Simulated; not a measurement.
Band structure of BPt2 (P1, 6 atoms in the cell).

```yaml
crystal:
  lattice:
    - [2.92831, 0.00000, 0.00000]
    - [-1.46416, 2.53599, 0.00000]
    - [0.00000, 0.00000, 10.35722]
  atoms:
    - { symbol: B, position: [0.66624, 0.33274, 0.75111] }
    - { symbol: B, position: [0.33107, 0.66195, 0.24915] }
    - { symbol: Pt, position: [0.67433, 0.33732, 0.38615] }
    - { symbol: Pt, position: [0.32824, 0.67210, 0.61408] }
    - { symbol: Pt, position: [0.32639, 0.66283, 0.88384] }
    - { symbol: Pt, position: [0.67373, 0.33307, 0.11566] }
```

Method of the run: LDA (PW92), PAW files made with PBE (plane waves).

Settings: basis.ecutwfc = 420 eV; kpoints.mp_grid.grid = 8 8 2; hamiltonian.xc = lda; hamiltonian.pseudopotentials = {kind: paw} (the program's default PAW files); scf.occupations.method = fermi_dirac; scf.occupations.width = 0.136 eV; kpoints.band_path.npoints = 8.

The starting cell comes from a database of computed structures (which also holds hypothetical and non-ambient phases and stackings), without a prior relaxation at this level. Its atoms were displaced at random from the sites of space group no. 194. Spin-orbit coupling is off. Spin polarisation is off.

Levels in eV from the Fermi level, bands 37 to 44:
| point | 37 | 38 | 39 | 40 | 41 | 42 | 43 | 44 |
|---|---|---|---|---|---|---|---|---|
| Γ | -2.25 | -2.14 | -1.26 | -1.23 | -0.04 | 2.01 | 5.67 | 5.77 |
| M | -0.80 | -0.65 | -0.19 | 0.59 | 0.63 | 1.07 | 3.70 | 4.71 |
| K | -0.54 | -0.52 | 1.13 | 2.00 | 2.02 | 3.16 | 3.27 | 3.59 |
| A | -1.61 | -1.60 | -1.54 | -1.52 | 0.97 | 1.02 | 5.86 | 5.89 |
| L | -0.74 | -0.69 | 0.28 | 0.29 | 0.82 | 0.89 | 4.46 | 4.50 |
| H | -0.53 | -0.51 | 1.81 | 1.83 | 2.21 | 2.25 | 3.80 | 3.81 |

Bands cross the Fermi level along this path, so the cell is metallic at this level.

Keys are those of the program.
